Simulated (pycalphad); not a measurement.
Source of the numbers: pycalphad with the COST 507 light-alloy database (1999); pressure 1 atm. The database dates from 1999; later assessments differ in places, in temperatures and in the compounds included. Diffusion is slow at the low end, where real alloys seldom reach equilibrium.

Al-0.4996Li-8.353Cu (wt.%): equilibrium cooling sequence

| T (°C) | phases above | phases below |
|---|---|---|
| 638.5 | liquid | fcc + liquid |
| 536.9 | fcc + liquid | ALCU_THETA + fcc + liquid |
| 535.8 | ALCU_THETA + fcc + liquid | ALCU_THETA + fcc |
| 503.2 | ALCU_THETA + fcc | ALCULI_TB + ALCU_THETA + fcc |
| 455.6 | ALCULI_TB + ALCU_THETA + fcc | ALCULI_TB + fcc |
| 307.2 | ALCULI_TB + fcc | ALCULI_T1 + ALCULI_TB + fcc |

Changes were sought between steps of 25 K, so a narrower field can be missed.

Database names, with the compositions (at.%) that they take in these runs: ALCU_THETA: Al 68 Cu 32; ALCULI_TB: Al 60 Cu 32 Li 8; ALCULI_T1: Al 50 Li 25 Cu 25.
